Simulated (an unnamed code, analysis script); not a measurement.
## Collinear and non-collinear states of SrMn2As2: cost of one run

unnamed code; unnamed-code DFT on spinors from a typed pattern of moment directions; PBEsol, PAW set soft_1; PAW set soft_1. The cell holds 10 atoms.

Contents of input.yaml:

```yaml
crystal:
  lattice:
    - [4.0763099881, 0.0, 0.0]
    - [-2.0381549941, 3.5301880034, 0.0]
    - [0.0, 0.0, 14.702934]
  atoms:
    - { symbol: Sr, position: [0.0, 0.0, 0.0] }
    - { symbol: Sr, position: [0.0, 0.0, 0.5] }
    - { symbol: Mn, position: [0.66666667, 0.33333333, 0.1938415], spin: 2.69, spin_axis: [0.0, 0.0, 1.0] }
    - { symbol: Mn, position: [0.66666667, 0.33333333, 0.6938415], spin: 2.69, spin_axis: [0.0, 0.0, -1.0] }
    - { symbol: Mn, position: [0.33333333, 0.66666667, 0.3061585], spin: 2.69, spin_axis: [0.0, 0.0, 1.0] }
    - { symbol: Mn, position: [0.33333333, 0.66666667, 0.8061585], spin: 2.69, spin_axis: [0.0, 0.0, -1.0] }
    - { symbol: As, position: [0.66666667, 0.33333333, 0.3589785] }
    - { symbol: As, position: [0.66666667, 0.33333333, 0.8589785] }
    - { symbol: As, position: [0.33333333, 0.66666667, 0.1410215] }
    - { symbol: As, position: [0.33333333, 0.66666667, 0.6410215] }
kpoints:
  mp_grid: { grid: [11, 11, 3] }
hamiltonian:
  xc: pbesol
  pseudopotentials: { kind: paw, paw: { folder: soft_1 }, xc_functional: pbe }
scf:
  occupations: { method: fermi_dirac, width: 0.05 }
  max_iter: 120
  convergence: { dr2_threshold: 1.0e-08 }
  lower_state_search: "off"
basis:
  ecutwfc: 420.0
magnetization:
  noncollinear: true
```

The run is started by

```
> dft run input.yaml --threads 2 --pin off --max-ram 5632MiB --backend cpu --events-out ev --progress --plain --runs-dir out
```

For reference, a run of the same kind (10 atoms, 14 k-points, 93 bands, 4,129 plane waves and two spins; 15 SCF cycles) took 20 s and 0.76 GiB on the same hardware.

**Question.** How long does this run take on 2 threads of Arm Neoverse V2, shared host, and how much memory does it need?

A cutoff of 420 eV is a sphere of radius 10.5 Å⁻¹, so a cell of 212 Å³ holds about V·G³/6π² = 4,135 plane waves. Symmetry cuts the 11×11×3 mesh from 363 to 42 points. The run has 42 k-points, 168 bands, 4,129 plane waves and two-component spinors. Taking the work of a cycle as k-points × spins × bands × plane waves, that is 5.4 times the reference, or 1.8 min at the reference's 15 cycles. The run needed 17 SCF cycles, which makes it about 2 min. One copy of the wavefunctions takes 0.87 GiB at 16 bytes a coefficient, against 0.16 GiB in the reference; grids, projectors and work arrays come on top. Measured: about 4.1 min, with a peak of 2.6 GiB. The run took longer than the estimate, which leaves out the steps that grow as the square of the band count.

[Logs and program files are shortened in this print: banners, set-up blocks, solver, clock and traceback lines can be left out without a mark of their own.]

[Logs are printed without paths, hosts, clocks, repeated set-up lines and the standing remarks that a program may print on its own settings, such as how far it seeks lower states.]

[Hosts, paths, dates, database ids (printed as entryN), source tags and the programs' standing remarks are cut or masked in the printed files.]
